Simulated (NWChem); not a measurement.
|  | SMILES | formula | geometry optimised at |
|---|---|---|---|
| A | OC[SiH](F)F | CH4F2OSi | PBE0/def2-SVP |
| B | SB(C)S | CH5BS2 | B3LYP/6-31G* (spherical d) |
| C | [C@H]([SiH3])(F)C=O | C2H5FOSi | PBE0/def2-SVP |
| D | [OH][Ge]([OH])([F])[F] | GeH2O2F2 | B3LYP/6-31G* (spherical d) |

Task: Rank by dipole moment, lowest first, as NWChem gives it at PBE/6-31G*. Flexible species stand in one conformer each, which need not be the lowest.

Result: D (0.26 D), B (0.74 D), C (1.21 D), A (2.73 D)
